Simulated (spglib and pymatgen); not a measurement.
```yaml
crystal:
  lattice:
    - [4.10601, 0.00000, 0.00000]
    - [0.00000, 4.10601, 0.00000]
    - [0.00000, 0.00000, 8.09023]
  atoms:
    - { symbol: Ce, position: [0.00000, 0.50000, 0.85489] }
    - { symbol: Ce, position: [0.50000, 0.00000, 0.14511] }
    - { symbol: As, position: [0.00000, 0.50000, 0.33941] }
    - { symbol: As, position: [0.50000, 0.00000, 0.66059] }
    - { symbol: Ru, position: [0.00000, 0.00000, 0.50000] }
    - { symbol: Ru, position: [0.50000, 0.50000, 0.50000] }
    - { symbol: O, position: [0.00000, 0.00000, 0.00000] }
    - { symbol: O, position: [0.50000, 0.50000, 0.00000] }
```

Task: Give the reciprocal lattice vectors (with 2π) and the volume of the Brillouin zone.

Result: rows in 1/Å:
```
1.5302  0.0000  0.0000
0.0000  1.5302  0.0000
0.0000  0.0000  0.7766
```

Zone volume 1.819 Å⁻³.

Task: How many irreducible k-points remain of a Γ-centred 6×6×4 mesh, with time reversal?

Result: 30 of 144.

Coordinates from mp-1080105 of the Materials Project (computed, not measured). (spglib and pymatgen; tolerance 0.01 Å.)
